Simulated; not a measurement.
A self-consistent single point of AuZn (P4mm, 2 atoms in the cell) with the unnamed code.

Level of theory: PBE (plane waves, PAW; the unnamed code).

```xyz
2
Lattice="3.1406 0.0000 0.0000 0.0000 3.1406 0.0000 0.0000 0.0000 3.1406" Properties=species:S:1:pos:R:3 pbc="T T T"
Zn     1.5703     1.5703     1.6203
Au     0.0000     0.0000     0.0000
```

Reference input (self-consistent single point, DFT, PBE, plane waves, default PAW files): basis.ecutwfc = 420 eV; kpoints.mp_grid.grid = 11 11 11; hamiltonian.xc = pbe; hamiltonian.pseudopotentials = {kind: paw} (the program's default PAW files); scf.occupations.method = fermi_dirac; scf.occupations.width = 0.1 eV. This run's input differs from it in these lines:

Input for the unnamed code:
```diff
@@ -11,3 +11,3 @@
 kpoints:
-  mp_grid: { grid: [11, 11, 11] }
+  mp_grid: { grid: [18, 18, 18] }
 hamiltonian:
@@ -16,3 +16,3 @@
 scf:
-  occupations: { method: fermi_dirac, width: 0.1 }
+  occupations: { method: methfessel_paxton, width: 0.1 }
 output:
```

Output (repeated stretches shortened):

```
SCF iter   1: F=—  HF=-16468.754982 eV  |F-HF|=—  |Δ(HF+E_count)|=         —  Δρ=1.96e-3  dr2=1.13e-3  ethr=1.77e-3  ⟨swp⟩=5.1  Hψ=46026  notcnv=0
all-band conjugate gradients solve this SCF's bands
preconditioner: auto → none
SCF iter   2: F=—  HF=-16468.755864 eV  |F-HF|=—  |Δ(HF+E_count)|=   8.82e-4  S|Δr|=    0.00e0  Δρ=9.38e-4  dr2=1.82e-4  ethr=3.64e-6  ⟨swp⟩=2.2  Hψ=21956  notcnv=0
SCF iter   3: F=—  HF=-16468.755905 eV  |F-HF|=—  |Δ(HF+E_count)|=   4.10e-5  S|Δr|=    0.00e0  Δρ=2.27e-4  dr2=6.50e-6  ethr=5.87e-7  ⟨swp⟩=2.0  Hψ=13695  notcnv=0
SCF iter   4: F=—  HF=-16468.755906 eV  |F-HF|=—  |Δ(HF+E_count)|=   5.33e-7  S|Δr|=    0.00e0  Δρ=2.00e-4  dr2=7.20e-6  ethr=2.10e-8  ⟨swp⟩=2.0  Hψ=19045  notcnv=0
SCF iter   5: F=—  HF=-16468.755902 eV  |F-HF|=—  |Δ(HF+E_count)|=   3.16e-6  S|Δr|=    0.00e0  Δρ=3.09e-5  dr2=4.00e-7  ethr=2.10e-8  ⟨swp⟩=2.0  Hψ=16914  notcnv=0
SCF iter   6: F=-16468.755902 eV  HF=-16468.755902 eV  |F-HF|=4.98e-9  |Δ(HF+E_count)|=   8.75e-8  S|Δr|=    0.00e0  Δρ=5.45e-6  dr2=1.03e-8  ethr=3.23e-10  ⟨swp⟩=5.5  Hψ=45022  notcnv=0
SCF 1 converged in 6 iterations: F = -16468.755902 eV  dr2 = 1.03e-8
Stability not checked (fill_not_monotonic)
Free energy (F): -16468.755902 eV
Internal energy: -16468.756264 eV  (E = F + TS)
E sigma→0 (E₀):  -16468.755993 eV
Entropy (-TS):   0.000362 eV (0.181 meV/atom)
Fermi energy:    17.262096 eV
--- Forces (eV/Å), atoms counted from 1 ---
  atom   1  Zn     0.00000000     0.00000000    -0.19560816
  atom   2  Au    -0.00000000     0.00000000     0.19558099
--- Stress (GPa, compression-positive) ---
        5.941684       0.000000       0.000000
        0.000000       5.941684       0.000000
        0.000000       0.000000       5.819343
  P = ⅓ Tr σ = 5.9009 GPa (59.009 kbar)
  The stress holds the Pulay correction. Without it, at fixed plane waves, as pw.x and ABINIT print it: P = 5.7980 GPa
```

The run converged in 6 iterations. Against the reference run the free energy rises by 3.7 meV/atom, the pressure moves little (5.82 to 5.90 GPa) and the largest force hardly changes (0.194 to 0.196 eV/Å).

The starting cell has typed, rounded lattice constants, without a prior relaxation at this level. Its lattice was rescaled by up to half a per cent. One atom was moved a little off its site on purpose. With a pressure of about 6 GPa the cell is away from its equilibrium volume at this level. The unnamed code's pressure includes its estimate of the finite-basis (Pulay) stress.
